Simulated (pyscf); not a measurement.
PySCF, gas phase, ωB97X-D3(BJ)/def2-SVP geometries.

Question: For F–C•(F)–CH(F)–F (SMILES F[C](F)C(F)F) + HF (SMILES F) -> F–CH(F)–C(F)(F)–F (SMILES FC(F)C(F)(F)F) + H• (SMILES [H]), an atom transfer (doublet surface; F–H broken, C–F formed), PBE/def2-TZVP gives ΔE‡ = 155.8 kJ/mol and ΔE = +49.6 kJ/mol (zero: the separated reactants). In which direction and how far do r²SCAN/def2-TZVP, B3LYP-D3(BJ)/def2-TZVP, ωB97M-D3(BJ)/def2-TZVP move these?

Answer: r²SCAN: ΔE‡ = 167.5 kJ/mol, ΔE = +49.9 kJ/mol; B3LYP-D3(BJ): ΔE‡ = 185.8 kJ/mol, ΔE = +61.8 kJ/mol; ωB97M-D3(BJ): ΔE‡ = 204.4 kJ/mol, ΔE = +43.2 kJ/mol. PBE's barrier lies under all of them, by 11.7 to 48.6 kJ/mol. Its reaction energy lies among theirs. Low barriers are usual for a GGA, whose delocalisation error favours stretched bonds. F–C•(F)–CH(F)–F lies 30.2 kJ/mol over its isomer F–CH•–C(F)(F)–F, and others may lie lower still (electronic energy, ωB97M-D3(BJ)). This is the saddle that the search found; another between the same sides may lie lower. The angle at the transferred F is 177°.
